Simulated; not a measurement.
**1T-SbTeBr monolayer in a perpendicular field**

Aim: how the 1T-SbTeBr monolayer screens a field along its normal, and what the field does to its bands. A positive field points along +c.

Main program and level: unnamed code; plane-wave DFT, PBE-D3(BJ), built-in PAW (set soft_1); PAW set soft_1.

## 1. The structure

The cell holds 3 atoms: 1 Br, 1 Sb and 1 Te. Its edges and angles: a = 4.197 Å, b = 4.197 Å, c = 37.012 Å, α = 90.0°, β = 90.0°, γ = 120.0°. Vacuum lies along c.

## 2. Relaxing the slab

The starting cell is a guess, so the in-plane lattice and the atoms are relaxed first, with the slab cut off from its images along the normal.

The input, input.yaml:

```yaml
crystal:
  lattice:
    - [4.1965, 0.0, 0.0]
    - [-2.09825, 3.634275607, 0.0]
    - [0.0, 0.0, 37.0120004011]
  atoms:
    - { symbol: Br, position: [0.6666666667, 0.3333333333, 0.4593104889] }
    - { symbol: Sb, position: [0.0, 0.0, 0.4974270725] }
    - { symbol: Te, position: [0.3333333333, 0.6666666667, 0.5406895111] }
  periodic: [true, true, false]
kpoints:
  mp_grid: { grid: [12, 12, 1] }
hamiltonian:
  xc: pbe
  dispersion: d3bj
  pseudopotentials: { kind: paw, paw: { folder: soft_1 } }
scf:
  occupations: { method: fermi_dirac, width: 0.05 }
  convergence: { dr2_threshold: 1.0e-09 }
relax:
  f_tol: 0.004
  max_steps: 90
  cell: {}
output:
  write_potential: true
  write_density: true
  volumetric_format: npy
```

On the command line:

```console
$ dft run input.yaml --threads 2 --pin off --max-ram 3072MiB --backend cpu --events-out ev --progress --plain --runs-dir out
```

Numbers of over 12 decimals in the logs are rounded to 6 here.

Output:

```text
Warning: relax.cell: scf.convergence.dr2_threshold = 1e-9 eV is looser than the 1.77187515534e-10 eV advised for a relaxation that steers and ends on the stress (1e-10 eV for each atom of the cell: 3, times the square of relax.cell.stress_2d_tol = 0.05 N/m over 13.0 Å (the atoms' height at the walk's start and 5 Å past either face), 3.843e-2 GPa, over a crystal's default 0.05). What an SCF threshold leaves in a stress goes as its square root, and in the free energy as the threshold itself, and one threshold admits the most on a small cell: [figures from the program's tests cut] Set scf.convergence.dr2_threshold to 1.77187515534e-10 eV or tighter. [rest of the remark cut]
Engine: dft, x86_64-unknown-linux-gnu
Pseudopotentials: kind: paw
Pseudopotential: Br, paw, valence charge 7, recommended cutoff 420 eV (normal), soft_1/Br.paw
Pseudopotential: Sb, paw, valence charge 15, recommended cutoff 420 eV (normal), soft_1/Sb.paw
Pseudopotential: Te, paw, valence charge 16, recommended cutoff 420 eV (normal), soft_1/Te.paw
Functional definition: PBE
  parameter kappa = 0.804
  parameter beta = 0.066725
  exchange = pbe_x(kappa = kappa, mu = beta*pi^2/3)
  correlation = pbe_c(beta = beta)
Crystal: 3 atoms, lattice volume = 564.479 Å³
Basis set: ecut = 420 eV, 10869 PW (Γ), exchange–correlation on 60×60×500 points (8 copies of the dense FFT grid, shifted against one another)
Bands: 23, of which v1, the nominal top of the filled ones, is band 19 counted from 1 (18 counted from 0)
Symmetry: 6 space group operations
Space group: P3m1 (ITA 156), of the structure as read, at distance tolerance 8.3e-5 Å
k-points: 19 of 144 (time reversal used)
Non-local potential: Br, projectors of the file, l = 0: 2, l = 1: 2, l = 2: 2
Non-local potential: Sb, projectors of the file, l = 0: 2, l = 1: 2, l = 2: 2, l = 3: 1
Non-local potential: Te, projectors of the file, l = 0: 2, l = 1: 2, l = 2: 2, l = 3: 1
PAW form: soft (Blöchl's): semilocal exchange-correlation on the pseudo side does not see the compensation charge
PAW one-centre angular grid: Br, 110 points (default); XC on 64 Gauss nodes
PAW one-centre angular grid: Sb, 590 points (default); XC on 64 Gauss nodes
PAW one-centre angular grid: Te, 590 points (default); XC on 64 Gauss nodes
Initial density: superposition of atomic densities (neutral atoms: chi_scale 0, normalization atom)
Initial wavefunctions: pseudopotential atomic-orbital guess
Functional: x = pbe(κ = 0.804, μ = 0.219515), c = pbe(β = 0.066725)
iter 1 solved again at ethr=1.65e-3 eV; its pass at ethr=3.10e-3 eV (dr2=6.26e-1 eV) is discarded
SCF iter   1: F=—  HF=-16249.429317 eV  |F-HF|=—  |Δ(HF+E_count)|=         —  Δρ=7.97e-3  dr2=6.19e-1  ethr=1.65e-3  ⟨swp⟩=1.5  Hψ=4270  notcnv=0
preconditioner: auto → Resta (q_TF=auto, 1.740 Å⁻¹)  ε∞=1.6  [insulator: Δε(μ)=1.215 eV  Ē_g=8.120 eV  σ=0.050 eV  W_gap=1.00  n_scr=38 (ndim 8)  ℏωp=6.3 eV  f_vac=0.806  D(μ)=0.00/eV (n_scr^D=0)  ε∞_Penn≈1.6  vacuum switching on, ρ_ref=4.8e-3 e/Å³]
SCF iter   2: F=—  HF=-16249.302974 eV  |F-HF|=—  |Δ(HF+E_count)|=   1.26e-1  Δρ=3.45e-3  dr2=1.73e-1  ethr=1.63e-3  ⟨swp⟩=4.1  Hψ=957  notcnv=0
SCF iter   3: F=—  HF=-16249.334891 eV  |F-HF|=—  |Δ(HF+E_count)|=   3.19e-2  Δρ=3.13e-3  dr2=5.27e-1  ethr=4.55e-4  ⟨swp⟩=5.4  Hψ=1066  notcnv=0  recentre
SCF iter   4: F=—  HF=-16249.289091 eV  |F-HF|=—  |Δ(HF+E_count)|=   4.58e-2  Δρ=1.56e-3  dr2=2.60e-2  ethr=4.55e-4  ⟨swp⟩=4.8  Hψ=841  notcnv=0  defer=1
SCF iter   5: F=—  HF=-16249.288840 eV  |F-HF|=—  |Δ(HF+E_count)|=   2.50e-4  Δρ=3.29e-4  dr2=6.08e-4  ethr=6.84e-5  ⟨swp⟩=3.0  Hψ=757  notcnv=0
SCF iter   6: F=—  HF=-16249.289010 eV  |F-HF|=—  |Δ(HF+E_count)|=   1.69e-4  Δρ=1.14e-4  dr2=7.21e-5  ethr=1.60e-6  ⟨swp⟩=3.6  Hψ=936  notcnv=0
SCF iter   7: F=—  HF=-16249.289008 eV  |F-HF|=—  |Δ(HF+E_count)|=   1.53e-6  Δρ=3.90e-5  dr2=4.94e-6  ethr=1.90e-7  ⟨swp⟩=2.5  Hψ=667  notcnv=0
SCF iter   8: F=—  HF=-16249.289015 eV  |F-HF|=—  |Δ(HF+E_count)|=   7.49e-6  Δρ=5.90e-6  dr2=3.30e-7  ethr=1.30e-8  ⟨swp⟩=3.3  Hψ=842  notcnv=0
SCF iter   9: F=—  HF=-16249.288863 eV  |F-HF|=—  |Δ(HF+E_count)|=   1.52e-4  Δρ=2.32e-6  dr2=4.37e-8  ethr=8.68e-10  ⟨swp⟩=3.2  Hψ=949  notcnv=0
SCF iter  10: F=—  HF=-16249.288863 eV  |F-HF|=—  |Δ(HF+E_count)|=   2.79e-9  Δρ=6.12e-7  dr2=5.18e-9  ethr=1.15e-10  ⟨swp⟩=3.3  Hψ=937  notcnv=0
SCF iter  11: F=-16249.288863 eV  HF=-16249.288863 eV  |F-HF|=2.15e-10  |Δ(HF+E_count)|=   1.51e-9  Δρ=1.71e-7  dr2=5.80e-10  ethr=2.63e-12  ⟨swp⟩=11.9  Hψ=3269  notcnv=0
SCF 1 converged in 11 iterations: F = -16249.288863 eV  dr2 = 5.80e-10
  greatest PAW one-centre occupation: 0.998 electrons in one spin orbital (limit 2), on the Te atom at site 2 (counted from 0), in its partial waves of l = 2
relax step   1: F+E_penalty+E_count = -16249.28886316 eV  Δ(F+E_penalty+E_count) = +0.000e0 eV  max|allowed force component| = 1.767e0 eV/Å  Δτ_max = 0.0000 Å  P = +3.607 N/m  Ω = 564.479 Å³  fix = [c, alpha, beta]  reactions: c +0.000 N/m  (11 SCF iters, accepted)
Crystal: 3 atoms, lattice volume = 569.474 Å³
Basis set: ecut = 420 eV, 11025 PW (Γ), exchange–correlation on 60×60×500 points (8 copies of the dense FFT grid, shifted against one another)
Initial density: handed on by an earlier stage of this run
Initial wavefunctions: those handed on with the density
iter 1 solved again at ethr=4.14e-4 eV; its pass at ethr=3.10e-3 eV (dr2=1.57e-1 eV) is discarded
SCF iter   1: F=—  HF=-16249.665344 eV  |F-HF|=—  |Δ(HF+E_count)|=         —  Δρ=2.19e-3  dr2=1.78e-1  ethr=4.14e-4  ⟨swp⟩=2.2  Hψ=3498  notcnv=0
eigensolver tolerance schedule calibrated: the retry pair's looser diagonalisation under-reported the residual by θ = 0.12 (0.13/decade); ethr = c·dr2/N_el runs at the constant in force after the calibration composes with the one it found (an armed cap, an earlier calibration), c = 5.8e-2
preconditioner: auto → Resta (q_TF=auto, 1.738 Å⁻¹)  ε∞=1.7  [insulator: Δε(μ)=1.358 eV  Ē_g=7.594 eV  σ=0.050 eV  W_gap=1.00  n_scr=38 (ndim 8)  ℏωp=6.2 eV  f_vac=0.800  D(μ)=0.00/eV (n_scr^D=0)  ε∞_Penn≈1.7  vacuum switching on, ρ_ref=4.2e-3 e/Å³]
SCF iter   2: F=—  HF=-16249.727033 eV  |F-HF|=—  |Δ(HF+E_count)|=   6.17e-2  Δρ=3.73e-3  dr2=9.93e-1  ethr=2.70e-4  ⟨swp⟩=6.0  Hψ=1092  notcnv=0  recentre
SCF iter   3: F=—  HF=-16249.647866 eV  |F-HF|=—  |Δ(HF+E_count)|=   7.92e-2  Δρ=1.31e-3  dr2=3.53e-2  ethr=2.70e-4  ⟨swp⟩=4.9  Hψ=958  notcnv=0
SCF iter   4: F=—  HF=-16249.644050 eV  |F-HF|=—  |Δ(HF+E_count)|=   3.82e-3  Δρ=4.46e-4  dr2=7.19e-4  ethr=5.35e-5  ⟨swp⟩=2.7  Hψ=683  notcnv=0
[...]
SCF iter   6: F=—  HF=-16249.680230 eV  |F-HF|=—  |Δ(HF+E_count)|=   1.06e-5  Δρ=2.58e-5  dr2=2.66e-6  ethr=1.26e-7  ⟨swp⟩=2.9  Hψ=719  notcnv=0
SCF iter   7: F=—  HF=-16249.680079 eV  |F-HF|=—  |Δ(HF+E_count)|=   1.51e-4  Δρ=2.97e-6  dr2=5.43e-8  ethr=7.01e-9  ⟨swp⟩=3.6  Hψ=860  notcnv=0
SCF iter   8: F=—  HF=-16249.680079 eV  |F-HF|=—  |Δ(HF+E_count)|=   4.73e-8  Δρ=9.00e-7  dr2=5.76e-9  ethr=1.43e-10  ⟨swp⟩=3.1  Hψ=878  notcnv=0
SCF iter   9: F=-16249.680079 eV  HF=-16249.680079 eV  |F-HF|=4.73e-11  |Δ(HF+E_count)|=   5.23e-9  Δρ=2.35e-7  dr2=3.50e-10  ethr=2.63e-12  ⟨swp⟩=11.8  Hψ=3344  notcnv=0
SCF 3 converged in 9 iterations: F = -16249.680079 eV  dr2 = 3.50e-10
relax step   3: F+E_penalty+E_count = -16249.68007918 eV  Δ(F+E_penalty+E_count) = -3.610e-2 eV  max|allowed force component| = 2.196e-1 eV/Å  Δτ_max = 0.0944 Å  P = -0.520 N/m  Ω = 568.812 Å³  energy of the carried Pulay correction = -8.065e-5 eV  fix = [c, alpha, beta]  reactions: c -0.000 N/m  (9 SCF iters, accepted)
[...]
relax step   4: F+E_penalty+E_count = -16249.68504780 eV  Δ(F+E_penalty+E_count) = -4.969e-3 eV  max|allowed force component| = 6.015e-2 eV/Å  Δτ_max = 0.0105 Å  P = -0.320 N/m  Ω = 564.527 Å³  energy of the carried Pulay correction = -9.008e-7 eV  fix = [c, alpha, beta]  reactions: c -0.000 N/m  (9 SCF iters, accepted)
[...]
relax step   5: F+E_penalty+E_count = -16249.68731697 eV  Δ(F+E_penalty+E_count) = -2.269e-3 eV  max|allowed force component| = 2.840e-2 eV/Å  Δτ_max = 0.0143 Å  P = -0.033 N/m  Ω = 557.441 Å³  energy of the carried Pulay correction = +1.323e-4 eV  fix = [c, alpha, beta]  reactions: c -0.000 N/m  (9 SCF iters, accepted)
[...]
relax step   6: F+E_penalty+E_count = -16249.68740653 eV  Δ(F+E_penalty+E_count) = -8.956e-5 eV  max|allowed force component| = 6.896e-3 eV/Å  Δτ_max = 0.0024 Å  P = -0.003 N/m  Ω = 556.476 Å³  energy of the carried Pulay correction = +1.506e-4 eV  fix = [c, alpha, beta]  reactions: c -0.000 N/m  (7 SCF iters, accepted)
[...]
relax step   7: F+E_penalty+E_count = -16249.68741154 eV  Δ(F+E_penalty+E_count) = -5.016e-6 eV  max|allowed force component| = 1.568e-6 eV/Å  Δτ_max = 0.0004 Å  P = +0.000 N/m  Ω = 556.353 Å³  energy of the carried Pulay correction = +1.529e-4 eV  fix = [c, alpha, beta]  reactions: c +0.000 N/m  (6 SCF iters, accepted)
Initial wavefunctions: pseudopotential atomic-orbital guess (no wavefunctions were taken with the density)
iter 1 solved again at ethr=2.21e-6 eV; its pass at ethr=3.10e-3 eV (dr2=8.40e-4 eV) is discarded
SCF iter   1: F=—  HF=-16249.687416 eV  |F-HF|=—  |Δ(HF+E_count)|=         —  Δρ=6.66e-6  dr2=1.35e-7  ethr=2.21e-6  ⟨swp⟩=5.3  Hψ=5247  notcnv=0
eigensolver tolerance schedule: the retry pair's looser diagonalisation over-reported the residual by 6207.79 of it (diagonalisation noise at an unbounded share of the residual, at the tolerance the schedule requests for it); recorded, not acted on — ethr = c·dr2/N_el stays at c = 1.0e-1
preconditioner: auto → Resta (q_TF=auto, 1.744 Å⁻¹)  ε∞=1.6  [insulator: Δε(μ)=1.460 eV  Ē_g=8.532 eV  σ=0.050 eV  W_gap=1.00  n_scr=26 (ndim 8)  ℏωp=6.7 eV  f_vac=0.795  D(μ)=0.00/eV (n_scr^D=0)  ε∞_Penn≈1.6  vacuum switching on, ρ_ref=5.3e-3 e/Å³]
SCF iter   2: F=—  HF=-16249.687273 eV  |F-HF|=—  |Δ(HF+E_count)|=   1.42e-4  Δρ=3.10e-6  dr2=6.60e-8  ethr=3.56e-10  ⟨swp⟩=4.9  Hψ=1425  notcnv=0
SCF iter   3: F=—  HF=-16249.687273 eV  |F-HF|=—  |Δ(HF+E_count)|=   1.12e-8  Δρ=1.73e-6  dr2=1.04e-8  ethr=1.74e-10  ⟨swp⟩=3.1  Hψ=881  notcnv=0
SCF iter   4: F=—  HF=-16249.687273 eV  |F-HF|=—  |Δ(HF+E_count)|=   8.81e-9  Δρ=1.24e-6  dr2=7.23e-8  ethr=2.74e-11  ⟨swp⟩=2.9  Hψ=811  notcnv=0  recentre
SCF iter   5: F=—  HF=-16249.687273 eV  |F-HF|=—  |Δ(HF+E_count)|=   4.26e-9  Δρ=4.91e-7  dr2=4.26e-9  ethr=2.74e-11  ⟨swp⟩=3.3  Hψ=714  notcnv=0
SCF iter   6: F=-16249.687273 eV  HF=-16249.687273 eV  |F-HF|=7.64e-11  |Δ(HF+E_count)|=  1.38e-10  Δρ=1.94e-7  dr2=1.61e-10  ethr=2.63e-12  ⟨swp⟩=14.0  Hψ=3785  notcnv=0
SCF 8 converged in 6 iterations: F = -16249.687273 eV  dr2 = 1.61e-10
relax step   8: F+E_penalty+E_count = -16249.68727338 eV  Δ(F+E_penalty+E_count) = +1.382e-4 eV  max|allowed force component| = 4.630e-5 eV/Å  Δτ_max = 0.0000 Å  P = -0.001 N/m  Ω = 556.353 Å³  fix = [c, alpha, beta]  reactions: c -0.000 N/m  stress off target by 9.68e-4 N/m on what of the cell is left free  SCF on the basis re-selected at this cell (its energy is not comparable with the rows above)  (6 SCF iters)
basis re-selected at this cell: Δ(F+E_penalty+E_count) = +1.382e-4 eV, ΔP = -0.001 N/m vs the last step (what re-selecting the basis moved, of the pressure what is left beyond the Pulay correction that the steps carried, after the strain that the cell walked since its last selection, with what the two solves' SCF thresholds leave and, on support functions, any second-order correction that the steps lacked; it is no m [...]
WARN: The output density's exchange-correlation potential varies sharply where the density is thin. Do not read a vacuum level from v_tot or v_xc, or from such a field of the output density. On a cell that repeats whose density bears no net charge and no dipole along the vacuum's axis use v_es (v_loc + v_h of the components); under efield.dipole_correction with no amplitude use v_es + v_field, which holds any externa [...]
SCF converged after 6 iterations
Free energy (F): -16249.687273 eV
Harris-Foulkes:  -16249.687273 eV  (|F-HF|=7.64e-11)
Internal energy: -16249.687273 eV  (E = F + TS)
E sigma→0 (E₀):  -16249.687273 eV
Entropy (-TS):   -0.000000 eV (-0.000 meV/atom)
Fermi energy:    -4.955771 eV
--- Per-component energies (eV) ---
  E_band       = -959.559284
  E_kinetic    = 463.618419
  E_local      = -69961.795167  (includes V_loc(G=0)·N_el)
  E_nonlocal   = 504.784462
  E_hartree    = 34542.886861
  E_xc         = -418.011087
  E_vxc        = -300.910827  (∫ρ·V_xc dr)
  E_paw        = -11524.353074  (= ΣΔE_a)
  E_vpaw       = -751.031219  (= ΣTr[D̂ρ^β])
  E_aug_tail   = 0.000222  (compensation charges beyond the density's cutoff)
  E_ewald      = 30143.956014
  E_disp       = -0.773924  (pairwise vdW)
  E_smearing   = -0.000000  (= −TS)
  E_closure    = 0.000000  (closes the sum)
  Σ components = -16249.687273   (vs F -16249.687273, Δ=0.00e0)
--- Forces (eV/Å), atoms counted from 1 ---
  atom   1  Br     0.00000000     0.00000000    -0.00000792
  atom   2  Sb     0.00000000     0.00000000    -0.00003617
  atom   3  Te     0.00000000    -0.00000000     0.00004740
  max |Σ_I F_I| component: 3.31e-6 eV/Å
--- 2D stress c σ (N/m, compression-positive) ---
       -0.000968      -0.000000      -0.000000
       -0.000000      -0.000968      -0.000000
       -0.000000      -0.000000      -0.000000
  P = ½ c Tr σ = -0.0010 N/m
--- Band table (eV; the first three rows and the last of 19) ---
  k-point 0: bands = [... 15 lower, -7.5284, -6.3210, -6.3210, -6.2022, -4.2977, -3.5202, -3.5202, -0.9570]
  k-point 1: bands = [... 15 lower, -7.6132, -6.8235, -6.3757, -5.9087, -3.9511, -3.5121, -3.4032, -0.8686]
  k-point 2: bands = [... 15 lower, -7.8276, -7.2843, -6.5065, -5.7769, -3.8967, -3.1360, -2.9029, -0.6540]
  k-point 18: bands = [... 15 lower, -9.3140, -7.5179, -7.1793, -6.2174, -3.1979, -2.2938, -2.1055, 1.2681]
  the weakly bound empty levels are not read free of the cell's end (no_gap_told)
--- Relaxed structure (7 steps of the walk, 7 accepted, 1 SCFs on fresh bases) ---
  F+E_penalty+E_count = -16249.68727338 eV   max|allowed force component| = 4.630e-5 eV/Å   (the final SCF, on the basis selected at the relaxed cell)
  cell:  # Å, volume = 556.3526 Å³
    - [4.166184, 0, 0]
    - [-2.083092, 3.608021, 0]
    - [0, 0, 37.0120004011]
  atoms:
    - { symbol: Br, position: [0.666667, 0.333333, 0.450876] }
    - { symbol: Sb, position: [3.747955368269235e-18, 0, 0.499724] }
    - { symbol: Te, position: [0.333333, 0.666667, 0.546827] }
```

The job ended after 55 s (2 threads of Intel Xeon 6975P-C (Granite Rapids), shared host; peak memory 0.82 GiB).

Step by step:

| step | energy less that of the first step (eV) | largest force component (eV/Å) | volume (Å³) |
| --- | --- | --- | --- |
| 1 | 0.0000 | 1.7665 | 564.48 |
| 2 | -0.3551 | 0.5480 | 569.47 |
| 3 | -0.3912 | 0.2196 | 568.81 |
| 4 | -0.3962 | 0.0602 | 564.53 |
| 5 | -0.3985 | 0.0284 | 557.44 |
| 6 | -0.3985 | 0.0069 | 556.48 |
| 7 | -0.3985 | 0.0000 | 556.35 |
| 8* | -0.3984 | 0.0000 | 556.35 |

Relaxation steps marked * repeat the geometry before them on a plane-wave basis chosen anew for their cell, so energy and pressure can jump there.

Forces are held to the 6 operations that the run works with; a distortion that breaks them can't arise in this run.

| cell as run | before | after | change |
| --- | --- | --- | --- |
| a (Å) | 4.197 | 4.166 | -0.7 % |
| b (Å) | 4.197 | 4.166 | -0.7 % |

The atoms that moved most (Å, along periodic axes as changes of fractional coordinates times the final cell, across vacuum about the mean position):

| atom | dx | dy | dz | length |
| --- | --- | --- | --- | --- |
| Br1 | 0.000 | 0.000 | -0.312 | 0.312 |
| Te3 | 0.000 | 0.000 | 0.227 | 0.227 |
| Sb2 | 0.000 | 0.000 | 0.085 | 0.085 |

Final coordinates:

```
Br Sb Te
1.0
     4.16618    0.00000    0.00000
    -2.08309    3.60802    0.00000
     0.00000    0.00000   37.01200
Br Sb Te
1 1 1
Direct
  0.66667 0.33333 0.45088
  0.00000 0.00000 0.49972
  0.33333 0.66667 0.54683
```

The lattice constant a goes from 4.197 to 4.166 Å.

(Continued in part 2 of 2.)

[Logs are printed without paths, hosts, clocks, repeated set-up lines and the standing remarks that a program may print on its own settings, such as how far it seeks lower states.]

[Hosts, paths, dates, database ids (printed as entryN), source tags and the programs' standing remarks are cut or masked in the printed files.]

[Maps of the electrostatic potential energy from the program leave out the sawtooth potential of an applied field or a dipole correction, so their vacuum need not be flat; planar profiles and work functions include it.]
